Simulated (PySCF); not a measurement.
Gas-phase reaction: Ga(CH₃)₂Cl + 2 GaCl₃ ⇌ 2 C + 2 Cl₂ + 3 GaH₂Cl

Energies from PySCF, thermal terms from the rigid-rotor harmonic-oscillator model, ideal gas at 1 bar. † marks an energy on the PBE0/def2-TZVP geometry and frequencies. MP2 and CCSD(T) freeze the core. Open shells (unrestricted): C (multiplicity 3, electronic degeneracy 9); the rest are closed-shell singlets. Spin-orbit splitting is ignored; it lowers the true energy and changes the entropy of C. Ga: all electrons, no relativistic terms. Methyl groups turn as free rotors in Ga(CH₃)₂Cl. Ga(CH₃)₂Cl, GaH₂Cl: computed as isolated molecules; such fragments, hydroxides, amides, oligomers or adducts are transient or little studied in the gas. MP2 isn't extrapolated to the basis-set limit; its ΔH°(298 K) is 2411.7 kJ in def2-SVP and 2391.8 kJ in def2-TZVPP. CCSD(T) isn't extrapolated to the basis-set limit. The harmonic model lacks anharmonicity and excited electronic states, which grow with temperature; levels with a mode under 35 cm⁻¹ are left out.

ΔH° and ΔS° at 298 K: CCSD(T)/def2-SVP† 2302 kJ, 549 J/K; MP2/def2-TZVPP† 2392 kJ, 549 J/K; PBE/def2-TZVP† 2324 kJ, 549 J/K; PBE0/def2-SVP† 2406 kJ, 549 J/K; ωB97M-V/def2-TZVP† 2300 kJ, 549 J/K.

With the heat capacities included, give log10 K (1 bar) at 600, 1400, 1600, 1800, 2500 K from CCSD(T)/def2-SVP†, MP2/def2-TZVPP†, PBE/def2-TZVP†, PBE0/def2-SVP†, ωB97M-V/def2-TZVP†.


```csv
T (K),CCSD(T)/def2-SVP†,MP2/def2-TZVPP†,PBE/def2-TZVP†,PBE0/def2-SVP†,ωB97M-V/def2-TZVP†
600,-171.6,-179.4,-173.5,-180.7,-171.4
1400,-56.8,-60.1,-57.6,-60.7,-56.7
1600,-46.0,-49.0,-46.7,-49.4,-46.0
1800,-37.7,-40.3,-38.3,-40.7,-37.6
2500,-19.0,-20.8,-19.4,-21.2,-18.9
```
